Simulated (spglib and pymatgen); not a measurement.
Space group P321 (No. 150); a = b = 5.1994 Å, c = 9.0941 Å, α = β = 90.00°, γ = 120.00°

```tsv
atom	site	symmetry	x	y	z
Tl	1b	32.	0.0000	0.0000	0.5000
Fe	1a	32.	0.0000	0.0000	0.0000
Se	2d	3..	0.3333	0.6667	0.2024
O	6g	1	0.0730	0.3309	0.1426
O	2d	3..	0.3333	0.6667	0.3837
```

In the conventional cell, repeated periodically, the O atom at (0.3333, 0.6667, 0.3837) of the first cell is removed; no atom relaxes.

**Question.** What space group results, and how do the sites split?

**Answer.** Trigonal, point group 3 (order 3, from 6), Pearson symbol hP11. (No energy is implied.) Sites in one of the equivalent settings:

Space group P3 (No. 143); a = b = 5.199 Å, c = 9.094 Å, α = β = 90.00°, γ = 120.00°

```json
[
 {"atom": "Tl", "site": "1a", "symmetry": "3..", "x": "0.0000", "y": "0.0000", "z": "0.5000"},
 {"atom": "Fe", "site": "1a", "symmetry": "3..", "x": "0.0000", "y": "0.0000", "z": "0.0000"},
 {"atom": "Se", "site": "1b", "symmetry": "3..", "x": "0.3333", "y": "0.6667", "z": "0.2024"},
 {"atom": "Se", "site": "1c", "symmetry": "3..", "x": "0.6667", "y": "0.3333", "z": "0.7976"},
 {"atom": "O", "site": "3d", "symmetry": "1", "x": "0.0730", "y": "0.3309", "z": "0.1426"},
 {"atom": "O", "site": "3d", "symmetry": "1", "x": "0.3309", "y": "0.0730", "z": "0.8574"},
 {"atom": "O", "site": "1c", "symmetry": "3..", "x": "0.6667", "y": "0.3333", "z": "0.6163"}
]
```

Structure: Materials Project mp-1208026, relaxed with DFT. (spglib and pymatgen; tolerance 0.01 Å.)
